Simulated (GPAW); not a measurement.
Troubleshooting GPAW: a failed run on Mg6SiSb (Amm2, 8 atoms in the cell). The aim is a self-consistent single point with DFT PBEsol, plane waves, GPAW PAW datasets PBEsol (made by gpaw-setup).

This input was run:

```python
from ase import Atoms
from ase.units import GPa
from gpaw import GPAW, PW, FermiDirac

atoms = Atoms(['Mg', 'Mg', 'Mg', 'Mg', 'Mg', 'Mg', 'Si', 'Sb'],
              cell=[[5.076883, 0.000000, 0.000000],
                    [0.000000, 3.109005, 5.320878],
                    [0.000000, -3.109005, 5.320878]],
              scaled_positions=[[0.000000, 0.833430, 0.333830],
                                [0.000000, 0.333830, 0.833430],
                                [0.500000, 0.670910, 0.160690],
                                [0.500000, 0.160690, 0.670910],
                                [0.500000, 0.669450, 0.669450],
                                [0.500000, 0.166320, 0.166320],
                                [0.000000, 0.832550, 0.832550],
                                [0.000000, 0.332810, 0.332810]],
              pbc=True)

calc = GPAW(mode=PW(800),
            xc='WC',
            kpts=(3, 3, 3),
            occupations=FermiDirac(0.05),
            nbands=-14,
            symmetry={'symmorphic': False, 'tolerance': 0.0005},
            maxiter=120)

atoms.calc = calc

energy = atoms.get_potential_energy()
print('Energy (eV):', round(energy, 6))
forces = atoms.get_forces()
print('Forces (eV/Ang):')
print(forces.round(5))
stress = atoms.get_stress()
print('Stress (GPa, Voigt):', (stress / GPa).round(4))
```

Log, with long lists cut:

```
Input parameters:
  kpts: [3 3 3]
  maxiter: 120
  mode: {ecut: 800.0,
         name: pw}
  nbands: -14
  occupations: {fixmagmom: False,
                name: fermi-dirac,
                width: 0.05}
  symmetry: {symmorphic: False,
             tolerance: 0.0005}
  xc: WC

Traceback (most recent call last):
   [... frames left out ...]
FileNotFoundError: Could not find required PAW dataset file "Mg.WC".

You need to set the GPAW_SETUP_PATH environment variable to point to
the directories where PAW dataset and basis files are stored.  See
https://gpaw.readthedocs.io/install.html#install-paw-datasets
for details.
```

Problem. From the messages shown, name the fault and mend the input.

Solution. The fault is a functional for which no datasets are installed. The program looks for atomic datasets under the functional's name. To fix it, return to the functional that was meant, or generate datasets for the new one. The program stopped before any SCF iteration.

The sound input it was made from differs as follows (other fixes are possible):
```diff
-            xc='WC',
+            xc='PBEsol',
```

With that input, the run converged in 17 iterations: free energy E − TS (from the program's reference atoms) -21.9249 eV; Fermi level (on the code's own zero) 5.39 eV; pressure 0.22 GPa; largest force (vector length) 0.183 eV/Å (DFT PBEsol, plane waves, GPAW PAW datasets PBEsol (made by gpaw-setup)).

On the sound input: the starting cell comes from a database of computed structures (which also holds hypothetical and non-ambient phases and stackings), without a prior relaxation at this level. Its lattice was rescaled by a random factor within 2.5 % of one. Spin-orbit coupling is off. Without a gap this mesh is coarse (it stands for a supercell whose shortest vector is 15 Å).
